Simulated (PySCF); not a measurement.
Gas-phase reaction: 2 CHF₂ + CH₂CHF ⇌ C₂HF₅ + C₂H₄

Energies from PySCF, thermal terms from the rigid-rotor harmonic-oscillator model, ideal gas at 1 bar. † marks an energy on the PBE0/def2-TZVP geometry and frequencies; other levels use their own. MP2 and CCSD(T) freeze the core. Open shells (unrestricted): CHF₂ (multiplicity 2); the rest are closed-shell singlets. CHF₂: computed as isolated molecules; such fragments, hydroxides, amides, oligomers or adducts are transient or little studied in the gas. MP2 isn't extrapolated to the basis-set limit; its ΔH°(298 K) is -449.3 kJ in def2-SVP and -440.4 kJ in def2-TZVPP. CCSD(T) isn't extrapolated to the basis-set limit. The harmonic model lacks anharmonicity and excited electronic states, which grow with temperature; levels with a mode under 35 cm⁻¹ are left out. Internal rotation in C₂HF₅ is treated as a harmonic vibration of one conformer, which makes the entropy rough.

```tsv
level	ΔE electronic, kJ	ΔH°(298 K), kJ	ΔS°(298 K), J/K	ΔG°(1000 K), kJ
BLYP/def2-TZVP†	-375	-362	-212	-153
CCSD(T)/def2-SVP†	-452	-439	-212	-231
MP2/def2-SVP†	-462	-449	-212	-241
PBE/def2-SVP	-432	-419	-210	-213
PBE/def2-TZVP†	-403	-390	-212	-182
LDA/def2-TZVP†	-481	-468	-212	-259
```
ΔH° is lowest at LDA/def2-TZVP† and highest at BLYP/def2-TZVP†. No reference value is set beside these.
